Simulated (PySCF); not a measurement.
Stepwise substitution at one centre (Ge Br-OCH3). Isolated molecules, 0 K electronic values unless said otherwise. One relaxed conformer stands for each flexible species; it need not be the lowest. Strings in code marks are SMILES.

The S1 excitation (TDA) from two functionals at the same geometries (PBE0-D3(BJ)/def2-SVP), both in PySCF: PBE-D3(BJ)/def2-TZVP and PBE0-D3(BJ)/def2-TZVP. Excitations are Tamm–Dancoff values on a coarser integration grid. The basis has no diffuse functions, so Rydberg states are missing or too high.

```
species                                                                                                   PBE-D3(BJ)/def2-TZVP (eV)
--------------------------------------------------------------------------------------------------------  -------------------------
1 of 4 Br replaced by OCH3                                                                                                     4.13
2 of 4 Br replaced by OCH3 (`C[O][Ge]([Br])([Br])[O]C` (C–O–Ge–Br torsion -179°, Br–Ge–O–C torsion 63°))                       4.62
3 of 4 Br replaced by OCH3 (`C[O][Ge]([Br])([O]C)[O]C`)                                                                        5.29
4 of 4 Br replaced by OCH3                                                                                                     5.77
```

### Question
What does PBE0-D3(BJ)/def2-TZVP give for each?

### Answer

- 1 of 4 Br replaced by OCH3: 5.06
- 2 of 4 Br replaced by OCH3 (`C[O][Ge]([Br])([Br])[O]C` (C–O–Ge–Br torsion -179°, Br–Ge–O–C torsion 63°)): 5.61
- 3 of 4 Br replaced by OCH3 (`C[O][Ge]([Br])([O]C)[O]C`): 6.34
- 4 of 4 Br replaced by OCH3: 6.89
Over these rows, drawn at random from the members with no instability flagged (it was tested for open shells, ions and some series alone), PBE minus PBE0-D3(BJ): mean -1.02 eV, from -1.12 eV to -0.93 eV.
